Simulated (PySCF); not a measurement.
Gas-phase reaction: 2 OH + 2 C3H5 (allyl) → C3O2 + 3 CH4

Energies from PySCF, thermal terms from the rigid-rotor harmonic-oscillator model, ideal gas at 1 bar. 'Table' is the NASA 1993 thermochemical table (part measured, part estimated). † marks an energy on the PBE0/def2-TZVP geometry and frequencies; other levels use their own. MP2 and CCSD(T) freeze the core. 6-31G* has spherical d functions here. Open shells (unrestricted): OH (multiplicity 2), C3H5 (allyl) (multiplicity 2); the rest are closed-shell singlets. Spin-orbit splitting is ignored; it lowers the true energy and changes the entropy of OH. MP2 isn't extrapolated to the basis-set limit. CCSD(T) isn't extrapolated to the basis-set limit. The table's entry may be an old estimate for OH, C3H5 (allyl), C3O2 (not checked at source). Warning, large T1 diagnostic: C3O2 (CCSD(T)/def2-SVP†). Warning, spin contamination: C3H5 (allyl) (CCSD(T)/def2-SVP†, HF/6-31G*, HF/def2-TZVP†, MP2/def2-SVP†).

```
level               ΔH°(298 K), kJ
------------------  --------------
table                       -734.1
CCSD(T)/def2-SVP†           -735.1
HF/6-31G*                        …
HF/def2-TZVP†               -386.8
M06-2X/def2-TZVP†                …
MP2/def2-SVP†               -869.4
PBE/def2-SVP                -841.0
PBE/def2-TZVP†                   …
PBE0/def2-TZVP                   …
r2SCAN/def2-TZVP†           -730.4
ωB97X-V/def2-TZVP†          -725.5
```

Some entries are withheld; supply them.


- HF/6-31G*, ΔH°(298 K), kJ: -404.9
- M06-2X/def2-TZVP†, ΔH°(298 K), kJ: -751.0
- PBE/def2-TZVP†, ΔH°(298 K), kJ: -801.5
- PBE0/def2-TZVP, ΔH°(298 K), kJ: -723.1
